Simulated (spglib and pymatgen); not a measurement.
**Dy2In3Cu: one structure**

Consider the following.

```cif
data_CuDy2In3
_chemical_formula_sum 'Dy2 In3 Cu1'
_space_group_name_H-M_alt 'P 1'
_space_group_IT_number 1
_cell_length_a 4.71640
_cell_length_b 4.71640
_cell_length_c 7.45043
_cell_angle_alpha 90.000
_cell_angle_beta 90.000
_cell_angle_gamma 120.000
loop_
_space_group_symop_operation_xyz
  'x, y, z'
loop_
_atom_site_label
_atom_site_type_symbol
_atom_site_fract_x
_atom_site_fract_y
_atom_site_fract_z
_atom_site_occupancy
Dy1 Dy 0.33333 0.66667 0.27703 1
Dy2 Dy 0.33333 0.66667 0.73716 1
In1 In 0.66667 0.33333 0.51646 1
In2 In 0.66667 0.33333 0.94772 1
In3 In 0.00000 0.00000 0.06707 1
Cu1 Cu 0.00000 0.00000 0.45456 1
```

Q: Find the space group, the conventional cell and the occupied Wyckoff positions.

A: Trigonal, point group 3m, Pearson symbol hP6; the primitive cell holds 6 atoms. Sites, in one of the equivalent choices of origin:

Space group P3m1 (No. 156); a = b = 4.7164 Å, c = 7.4504 Å, α = β = 90.00°, γ = 120.00°

| atom | site | symmetry | x | y | z |
|---|---|---|---|---|---|
| Dy | 1b | 3m. | 0.3333 | 0.6667 | 0.2770 |
| Dy | 1b | 3m. | 0.3333 | 0.6667 | 0.7372 |
| In | 1c | 3m. | 0.6667 | 0.3333 | 0.5165 |
| In | 1c | 3m. | 0.6667 | 0.3333 | 0.9477 |
| In | 1a | 3m. | 0.0000 | 0.0000 | 0.0671 |
| Cu | 1a | 3m. | 0.0000 | 0.0000 | 0.4546 |

Structure: Materials Project mp-1225405, relaxed with DFT. Worked out with spglib and pymatgen to 0.01 Å.
